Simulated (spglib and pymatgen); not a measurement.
# CaCoAsHO5 in P2₁2₁2₁

Space group P2₁2₁2₁ (No. 19); a = 6.004 Å, b = 7.590 Å, c = 9.084 Å, α = 90.00°, β = 90.00°, γ = 90.00°

```tsv
atom	site	symmetry	x	y	z
Ca	4a	1	0.4768	0.1277	0.1726
Co	4a	1	0.2443	0.7415	0.0055
H	4a	1	0.0166	0.0115	0.9791
As	4a	1	0.0171	0.3767	0.1775
O	4a	1	0.4953	0.1037	0.4280
O	4a	1	0.2455	0.3928	0.2931
O	4a	1	0.0095	0.0540	0.4439
O	4a	1	0.0903	0.2080	0.0603
O	4a	1	0.2671	0.1503	0.7300
```

### Question
Expand the sites to the full conventional cell.

### Answer
36 atoms, in fractional coordinates:

```csv
atom,x,y,z
Ca,0.0232,0.8723,0.6726
Ca,0.4768,0.1277,0.1726
Ca,0.5232,0.6277,0.3274
Ca,0.9768,0.3723,0.8274
Co,0.2443,0.7415,0.0055
Co,0.2557,0.2585,0.5055
Co,0.7443,0.7585,0.9945
Co,0.7557,0.2415,0.4945
H,0.0166,0.0115,0.9791
H,0.4834,0.9885,0.4791
H,0.5166,0.4885,0.0209
H,0.9834,0.5115,0.5209
As,0.0171,0.3767,0.1775
As,0.4829,0.6233,0.6775
As,0.5171,0.1233,0.8225
As,0.9829,0.8767,0.3225
O,0.0047,0.8963,0.9280
O,0.4953,0.1037,0.4280
O,0.5047,0.6037,0.0720
O,0.9953,0.3963,0.5720
O,0.2455,0.3928,0.2931
O,0.2545,0.6072,0.7931
O,0.7455,0.1072,0.7069
O,0.7545,0.8928,0.2069
O,0.0095,0.0540,0.4439
O,0.4905,0.9460,0.9439
O,0.5095,0.4460,0.5561
O,0.9905,0.5540,0.0561
O,0.0903,0.2080,0.0603
O,0.4097,0.7920,0.5603
O,0.5903,0.2920,0.9397
O,0.9097,0.7080,0.4397
O,0.2329,0.8497,0.2300
O,0.2671,0.1503,0.7300
O,0.7329,0.6503,0.7700
O,0.7671,0.3497,0.2700
```

The structure is the DFT-relaxed one (GGA, GGA+U or r2SCAN) of Materials Project entry mp-23815. (spglib and pymatgen; tolerance 0.01 Å.)
